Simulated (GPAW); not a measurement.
## GPAW run on YC2 (P1, 3 atoms in the cell): self-consistent single point

Level of theory: PBEsol, GPAW PAW datasets PBEsol (made by gpaw-setup) (plane waves; GPAW 25.7.0).

Input:

```python
from ase import Atoms
from ase.units import GPa
from gpaw import GPAW

atoms = Atoms(['Y', 'C', 'C'],
              cell=[[-1.836850, 1.836850, 3.093060],
                    [1.836850, -1.836850, 3.093060],
                    [1.836850, 1.836850, -3.093060]],
              scaled_positions=[[-0.010732, 0.008519, 0.004966],
                                [0.616800, 0.592783, -0.006702],
                                [0.393932, 0.398698, 0.001736]],
              pbc=True)

calc = GPAW(mode={'name': 'pw', 'ecut': 900},
            xc='PBEsol',
            kpts=(7, 7, 9),
            occupations={'name': 'fermi-dirac', 'width': 0.1},
            nbands=-7,
            convergence={'density': 1e-05, 'energy': 1e-05},
            symmetry={'symmorphic': False, 'tolerance': 0.0005},
            maxiter=150)

atoms.calc = calc

energy = atoms.get_potential_energy()
print('Energy (eV):', round(energy, 6))
forces = atoms.get_forces()
print('Forces (eV/Ang):')
print(forces.round(5))
stress = atoms.get_stress()
print('Stress (GPa, Voigt):', (stress / GPa).round(4))
```

The program printed (abridged):

```
Input parameters:
  convergence: {density: 1e-05,
                energy: 1e-05}
  kpts: [7 7 9]
  maxiter: 150
  mode: {ecut: 900,
         name: pw}
  nbands: -7
  occupations: {name: fermi-dirac,
                width: 0.1}
  symmetry: {symmorphic: False,
             tolerance: 0.0005}
  xc: PBEsol

species:
  Y:
    name: Yttrium
    Z: 39.0
    valence: 11
    core: 28
    charge: 0.0
    file: Y.PBEsol.gz

    # Using partial waves for Y as LCAO basis

  C:
    name: Carbon
    Z: 6.0
    valence: 4
    core: 2
    charge: 0.0
    file: C.PBEsol.gz

    # Using partial waves for C as LCAO basis

Reference energy: -94083.362653  # eV

Spin-paired calculation

Convergence criteria:
 Maximum [total energy] change in last 3 cyles: 1e-05 eV / valence electron
 Maximum integral of absolute [dens]ity change: 1e-05 electrons / valence electron
 Maximum integral of absolute [eigenst]ate change: 4e-08 eV^2 / valence electron
 Maximum number of scf [iter]ations: 150

Symmetries present (total): 1
Symmetries with fractional translations: 0
441 k-points: 7 x 7 x 9 Monkhorst-Pack grid
221 k-points in the irreducible part of the Brillouin zone
       k-points in crystal coordinates                weights
   0:     0.00000000    0.00000000    0.00000000          1/441
   1:     0.00000000    0.00000000    0.11111111          2/441
   2:     0.00000000    0.00000000    0.22222222          2/441
   [... 7 lines left out ...]
          ...
 220:     0.42857143    0.42857143    0.44444444          2/441

Wave functions: Plane wave expansion
  Cutoff energy: 900.000 eV
  Number of coefficients (min, max): 2530, 2578
  Pulay-stress correction: 0.000000 eV/Ang^3 (de/decut=0.000000)

Occupation numbers: Fermi-Dirac:
  width: 0.1000  # eV

Eigensolver

Densities:
  Coarse grid: 28*28*28 grid
  Fine grid: 56*56*56 grid
  Total Charge: 0.000000

Density mixing:
  Method: separate
  Backend: pulay
  Linear mixing parameter: 0.05
  old densities: 5
  Damping of long wavelength oscillations: 50

Hamiltonian:
  XC and Coulomb potentials evaluated on a 56*56*56 grid
  External potential:
    NoExternalPotential

XC parameters: PBEsol with 2 nearest neighbor stencil

Number of atoms: 3
Number of atomic orbitals: 21
Number of bands in calculation: 16
Number of valence electrons: 19
Bands to converge: occupied

Density initialized from atomic densities
  16 bands from LCAO basis set

Atomic positions and initial magnetic moments

Positions:
   0 Y      0.044483   -0.026239   -0.022205    ( 0.0000,  0.0000,  0.0000)
   1 C     -0.056426    0.031805    3.762042    ( 0.0000,  0.0000,  0.0000)
   2 C      0.011943   -0.005566    2.446283    ( 0.0000,  0.0000,  0.0000)

Unit cell:
           periodic     x           y           z      points  spacing
  1. axis:    yes   -1.836850    1.836850    3.093060    28     0.1128
  2. axis:    yes    1.836850   -1.836850    3.093060    28     0.1128
  3. axis:    yes    1.836850    1.836850   -3.093060    28     0.0928

  Lengths:   4.039190   4.039190   4.039190
  Angles:  125.901397 125.901397  80.050261

Effective grid spacing dv^(1/3) = 0.1239

     iter     time        total  log10-change:
                         energy   eigst   dens
iter:   1 --:--:--   -27.105886
iter:   2 --:--:--   -26.649738   -1.31  -0.95
iter:   3 --:--:--   -25.033149   -0.57  -1.00
iter:   4 --:--:--   -25.065194   -2.11  -1.45
iter:   5 --:--:--   -25.032078   -2.15  -1.40
iter:   6 --:--:--   -24.992250   -2.15  -1.84
iter:   7 --:--:--   -24.991895   -3.90  -2.37
iter:   8 --:--:--   -24.991823   -3.89  -2.44
iter:   9 --:--:--   -24.991850c  -4.65  -3.06
iter:  10 --:--:--   -24.991847c  -5.27  -3.20
iter:  11 --:--:--   -24.991808c  -4.99  -3.28
iter:  12 --:--:--   -24.991807c  -6.92  -3.51
iter:  13 --:--:--   -24.991805c  -5.74  -3.59
iter:  14 --:--:--   -24.991800c  -6.26  -3.85
iter:  15 --:--:--   -24.991800c  -7.86c -4.23
iter:  16 --:--:--   -24.991799c  -7.76c -4.29
iter:  17 --:--:--   -24.991799c  -8.55c -4.41
iter:  18 --:--:--   -24.991800c  -7.60c -4.45
iter:  19 --:--:--   -24.991799c  -7.88c -4.69
iter:  20 --:--:--   -24.991799c  -9.78c -5.30c

Converged after 20 iterations.

Dipole moment: (-0.660270, 0.744090, 0.075879) |e|*Ang

Energy contributions relative to reference atoms: (reference = -94083.362653)

Kinetic:        +16.195563
Potential:      -17.235275
External:        +0.000000
XC:             -23.724913
Entropy (-ST):   -0.027373
Local:           -0.213488
SIC:             +0.000000
--------------------------
Free energy:    -25.005486
Extrapolated:   -24.991799

Showing only first 2 kpts
 Kpt  Band  Eigenvalues  Occupancy
  0     7      4.97678    2.00000
  0     8      4.99144    2.00000
  0     9      7.58135    1.98913
  0    10      7.60216    1.98663

  1     7      4.31942    2.00000
  1     8      4.81991    2.00000
  1     9      7.20502    1.99975
  1    10      8.28959    0.26642

Fermi level: 8.10230

No gap
No difference between direct/indirect transitions
Energy (eV): -24.991799

Forces in eV/Ang:
  0 Y    -0.45770    0.27809    0.34240
  1 C     0.56527   -0.31721   -1.07676
  2 C    -0.10654    0.03851    0.73463

Stress tensor:
     0.024722     0.002436    -0.000275
     0.002436     0.023662    -0.001396
    -0.000275    -0.001396     0.044097
Stress (GPa, Voigt): [ 3.9608  3.7911  7.0652 -0.2236 -0.0441  0.3902]
```

The run converged in 20 iterations. GPAW prints stress with tension positive.

At such cutoffs GPAW's stress carries a finite-basis (Pulay) error, which enters relaxed cells too; its log prints stress with tension positive.

The starting cell comes from a database of computed structures (which also holds hypothetical and non-ambient phases and stackings), without a prior relaxation at this level. Its atoms were displaced at random from the sites of space group no. 139. Forces in this geometry exceed 1 eV/Å.

Cost on one core of a shared machine: roughly 4 min.
